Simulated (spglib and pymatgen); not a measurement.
```cif
data_Ga4La4O12
_chemical_formula_sum 'La4 Ga4 O12'
_space_group_name_H-M_alt 'Pnma'
_space_group_IT_number 62
_space_group_name_Hall '-P 2ac 2n'
_cell_length_a 5.58869
_cell_length_b 7.87857
_cell_length_c 5.55920
_cell_angle_alpha 90.000
_cell_angle_beta 90.000
_cell_angle_gamma 90.000
loop_
_space_group_symop_operation_xyz
  'x, y, z'
  '-x, -y, -z'
  '-x+1/2, -y, z+1/2'
  'x+1/2, y, -z+1/2'
  'x+1/2, -y+1/2, -z+1/2'
  '-x+1/2, y+1/2, z+1/2'
  '-x, y+1/2, -z'
  'x, -y+1/2, z'
loop_
_atom_site_label
_atom_site_type_symbol
_atom_site_symmetry_multiplicity
_atom_site_Wyckoff_symbol
_atom_site_fract_x
_atom_site_fract_y
_atom_site_fract_z
_atom_site_occupancy
La1 La 4 c 0.03347 0.25000 0.99229 1
Ga1 Ga 4 b 0.00000 0.00000 0.50000 1
O1 O 8 d 0.21523 0.54119 0.21621 1
O2 O 4 c 0.48456 0.25000 0.07663 1
```

Problem. What layers does a cut along (011) meet, and what is the surface unit cell?

Solution. Surface mesh 5.589 Å × 9.642 Å, angle 90.0°, area 53.89 Å². The stacking repeats (up to a lateral shift) every 4.542 Å. Layers (atoms within 0.1 Å grouped), per mesh:

```tsv
layer	height (Å)	atoms	formal charge	gap to next (Å)
1	0.00	O2	-4	0.31
2	0.31	La2 O2	+2	0.38
3	0.69	O2	-4	0.79
4	1.48	Ga2	+6	0.79
5	2.26	O2	-4	0.38
6	2.65	O2 La2	+2	0.31
7	2.95	O2	-4	0.79
8	3.75	Ga2	+6	0.79
```

With formal charges La +3, Ga +3, O -2: every repeat unit of whole layers carries a dipole, Tasker type III (polar); the ideal cut needs charge compensation.

Coordinates from mp-5837 of the Materials Project (computed, not measured). (spglib and pymatgen; tolerance 0.01 Å.)
